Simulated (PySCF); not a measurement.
Gas-phase reaction: 4 BH3 + N2 + 2 NH2 → 4 H2BNH2

Method: PySCF energies plus ideal-gas RRHO corrections (1 bar). † marks an energy on the PBE0/def2-TZVP geometry and frequencies; other levels use their own. MP2 freezes the core. 6-31G* has spherical d functions here. Open shells (unrestricted): NH2 (multiplicity 2); the rest are closed-shell singlets. B3LYP is the form with VWN-RPA correlation. H2BNH2: computed as isolated molecules; such fragments, hydroxides, amides, oligomers or adducts are transient or little studied in the gas. MP2 isn't extrapolated to the basis-set limit; its ΔH°(298 K) is -1131.0 kJ in def2-SVP and -1129.8 kJ in def2-TZVPP. The harmonic model lacks anharmonicity and excited electronic states, which grow with temperature; levels with a mode under 35 cm⁻¹ are left out.

ΔH° and ΔS° at 298 K: B3LYP/6-31G* -1065 kJ, -420 J/K; B3LYP/def2-TZVP† -1089 kJ, -421 J/K; M06-2X/def2-TZVP† -1133 kJ, -421 J/K; MP2/def2-SVP† -1131 kJ, -421 J/K.

Q: With the heat capacities included, give log10 K (1 bar) at 800, 1600, 1800, 2000, 2500 K from B3LYP/6-31G*, B3LYP/def2-TZVP†, M06-2X/def2-TZVP†, MP2/def2-SVP†.

A: 
```
T (K)  B3LYP/6-31G*  B3LYP/def2-TZVP†  M06-2X/def2-TZVP†  MP2/def2-SVP†
-----  ------------  ----------------  -----------------  -------------
800            47.2              48.6               51.5           51.4
1600           12.5              13.2               14.6           14.5
1800            8.7               9.3               10.6           10.5
2000            5.7               6.2                7.4            7.3
2500            0.4               0.7                1.6            1.6
```
